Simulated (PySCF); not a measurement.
Gas-phase reaction: 3 CuCl + CF4 = 3 CuF + CCl3F

Energies from PySCF (xtb for GFN2), thermal terms from the rigid-rotor harmonic-oscillator model, ideal gas at 1 bar. The comparison is the NASA 1993 polynomial table, which mixes measured and estimated data. † marks an energy on the PBE0/def2-TZVP geometry and frequencies; other levels use their own. 6-31G* has spherical d functions here. All species are closed-shell singlets. B3LYP is the form with VWN-RPA correlation. Cu: all electrons, no relativistic terms. For this reaction the table lies outside the span of B3LYP, CCSD(T), M06-2X, MP2, PBE0, r2SCAN, ωB97M-V, ωB97X-V in their largest bases here; which side is off was not settled. The harmonic model lacks anharmonicity and excited electronic states, which grow with temperature; levels with a mode under 35 cm⁻¹ are left out. The table's entry may be an old estimate for CuCl, CuF, CCl3F (not checked at source).

log10 K (1 bar standard state):

```tsv
T (K)	table	B3LYP/6-31G*	BLYP/def2-TZVP†	GFN2-xTB
600	-28.4	-28.3	-29.6	-1.2
1200	-13.5	-13.6	-14.2	0.1
1400	-11.4	-11.4	-11.9	0.3
2000	-7.5	-7.6	-7.9	0.6
2500	-5.7	-5.9	-6.1	0.8
```
Ten kJ in ΔG° is worth 0.87 decades in K at 600 K and 0.21 at 2500 K.
